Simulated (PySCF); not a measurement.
dichlorodifluoromethane (CCl₂F₂), SMILES C(F)(Cl)(F)Cl. Heavy atoms are numbered as in [F:1][C:2]([F:3])([Cl:4])[Cl:5].

Geometry optimised at B3LYP-D3(BJ)/def2-SVP.

All values below come from M06-2X/def2-TZVP (PySCF).

ESP charges are fitted to the potential on shells at 1.4 to 2.0 van der Waals radii. Atomic charges (e), one atom of each kind:

```tsv
atom	ESP fit	Mulliken	IAO
F1	0.02	-0.13	[?]
C2	-0.15	0.32	[?]
Cl4	0.05	-0.03	[?]
```

What belongs in the gaps? (The exact figures need the calculation; the answer reports its results.)


- F1, IAO: -0.26
- C2, IAO: 0.57
- Cl4, IAO: -0.02

Give the Mayer and Wiberg (Löwdin basis) orders of the bonds. (The exact figures need the calculation; the answer reports its results.)


```csv
bond,Mayer,Wiberg
F1–C2,1.13,1.83
C2–F3,1.13,1.83
C2–Cl4,1.18,1.69
C2–Cl5,1.18,1.69
```
